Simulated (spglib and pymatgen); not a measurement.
Space group Pnma (No. 62); a = 9.764 Å, b = 7.061 Å, c = 12.532 Å, α = 90.00°, β = 90.00°, γ = 90.00°

```csv
atom,site,symmetry,x,y,z
Rb,4c,.m.,0.0382,0.2500,0.1680
Rb,4c,.m.,0.1543,0.7500,0.3948
Mo,4c,.m.,0.2457,0.7500,0.0734
S,8d,1,0.3394,0.0003,0.1444
S,4c,.m.,0.0245,0.7500,0.1053
S,4c,.m.,0.2132,0.2500,0.4018
```

Problem. Generate every atomic position in the conventional cell.

Solution. 28 atoms, in fractional coordinates:

| atom | x | y | z |
|---|---|---|---|
| Rb | 0.0382 | 0.2500 | 0.1680 |
| Rb | 0.4618 | 0.7500 | 0.6680 |
| Rb | 0.5382 | 0.2500 | 0.3320 |
| Rb | 0.9618 | 0.7500 | 0.8320 |
| Rb | 0.1543 | 0.7500 | 0.3948 |
| Rb | 0.3457 | 0.2500 | 0.8948 |
| Rb | 0.6543 | 0.7500 | 0.1052 |
| Rb | 0.8457 | 0.2500 | 0.6052 |
| Mo | 0.2457 | 0.7500 | 0.0734 |
| Mo | 0.2543 | 0.2500 | 0.5734 |
| Mo | 0.7457 | 0.7500 | 0.4266 |
| Mo | 0.7543 | 0.2500 | 0.9266 |
| S | 0.1606 | 0.5003 | 0.6444 |
| S | 0.1606 | 0.9997 | 0.6444 |
| S | 0.3394 | 0.0003 | 0.1444 |
| S | 0.3394 | 0.4997 | 0.1444 |
| S | 0.6606 | 0.5003 | 0.8556 |
| S | 0.6606 | 0.9997 | 0.8556 |
| S | 0.8394 | 0.0003 | 0.3556 |
| S | 0.8394 | 0.4997 | 0.3556 |
| S | 0.0245 | 0.7500 | 0.1053 |
| S | 0.4755 | 0.2500 | 0.6053 |
| S | 0.5245 | 0.7500 | 0.3947 |
| S | 0.9755 | 0.2500 | 0.8947 |
| S | 0.2132 | 0.2500 | 0.4018 |
| S | 0.2868 | 0.7500 | 0.9018 |
| S | 0.7132 | 0.2500 | 0.0982 |
| S | 0.7868 | 0.7500 | 0.5982 |

Structure: Materials Project mp-18612, relaxed with DFT. By spglib and pymatgen, symprec 0.01 Å.
